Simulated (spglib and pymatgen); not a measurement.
The cell below is in an arbitrary setting: basis, origin, orientation and order of atoms are not standard.

```
CELL_PARAMETERS angstrom
    -10.56103     7.85935    -6.99661
    -13.73306     8.14151     2.67984
     14.37492     0.61203    16.46218
ATOMIC_POSITIONS crystal
  Br 0.24021 0.66382 0.31059
  Br 0.16671 0.88942 0.24499
  Br 0.73491 0.39412 0.60259
  Br 0.81551 0.76502 0.55829
  Br 0.83571 0.67102 0.76119
  Br 0.79861 0.83022 0.27799
  Br 0.87211 0.60462 0.34359
  Br 0.32311 0.24632 0.90039
  Br 0.67001 0.39542 0.34099
  Br 0.76841 0.44452 0.90129
  Br 0.71571 0.24772 0.68819
  Br 0.88491 0.02062 0.30749
  Br 0.50331 0.67192 0.65209
  Br 0.30391 0.09992 0.98599
  Br 0.27041 0.04952 0.68729
  Br 0.34981 0.95302 0.47799
  Br 0.22331 0.72902 0.03029
  Br 0.15391 0.47342 0.28109
  Br 0.68901 0.54102 0.11059
  Br 0.20311 0.82302 0.82739
  Br 0.42061 0.20502 0.78659
  Br 0.61821 0.28902 0.80199
  Br 0.91201 0.49182 0.50149
  Br 0.12681 0.00222 0.08709
  Br 0.62001 0.05912 0.67849
  Br 0.36881 0.09862 0.24759
  Br 0.53551 0.82212 0.93649
  Br 0.41881 0.43492 0.91009
  Re 0.03181 0.31602 0.65979
  Re 0.00701 0.17802 0.92879
  Re 0.73901 0.68932 0.18339
  Re 0.94441 0.02572 0.83669
  Re 0.67391 0.51732 0.45789
  Re 0.36491 0.97672 0.13069
  Re 0.29981 0.80472 0.40519
  Re 0.35801 0.90242 0.97099
  Re 0.30471 0.82442 0.03999
  Re 0.68081 0.59162 0.61759
  Re 0.09441 0.46832 0.75189
  Re 0.73411 0.66962 0.54859
```

Task: Find the space group, the conventional cell and the occupied Wyckoff positions.

Result: Triclinic, point group -1, Pearson symbol aP40; the primitive cell holds 40 atoms. Sites, in one of the equivalent choices of origin:

Space group P-1 (No. 2); a = 10.1870 Å, b = 10.7662 Å, c = 14.9083 Å, α = 92.84°, β = 102.16°, γ = 101.51°

```csv
atom,site,symmetry,x,y,z
Re,2i,1,0.3231,0.2457,0.1170
Re,2i,1,0.5655,0.1345,0.2841
Re,2i,1,0.3211,0.0424,0.1613
Re,2i,1,0.3321,0.1767,0.3173
Re,2i,1,0.3314,0.3891,0.2728
Re,2i,1,0.5661,0.3364,0.2388
Br,2i,1,0.2173,0.1422,0.4490
Br,2i,1,0.1103,0.3163,0.1473
Br,2i,1,0.5480,0.2928,0.0698
Br,2i,1,0.5669,0.4837,0.3787
Br,2i,1,0.5497,0.0077,0.1331
Br,2i,1,0.6054,0.1061,0.6969
Br,2i,1,0.1951,0.5467,0.7523
Br,2i,1,0.2180,0.2360,0.9499
Br,2i,1,0.2132,0.4868,0.3741
Br,2i,1,0.1091,0.0331,0.2266
Br,2i,1,0.8045,0.1070,0.3395
Br,2i,1,0.5446,0.1917,0.4457
Br,2i,1,0.4069,0.5493,0.1610
Br,2i,1,0.1963,0.8842,0.0285
```

Coordinates from mp-1210365 of the Materials Project (computed, not measured). (spglib and pymatgen; tolerance 0.01 Å.)
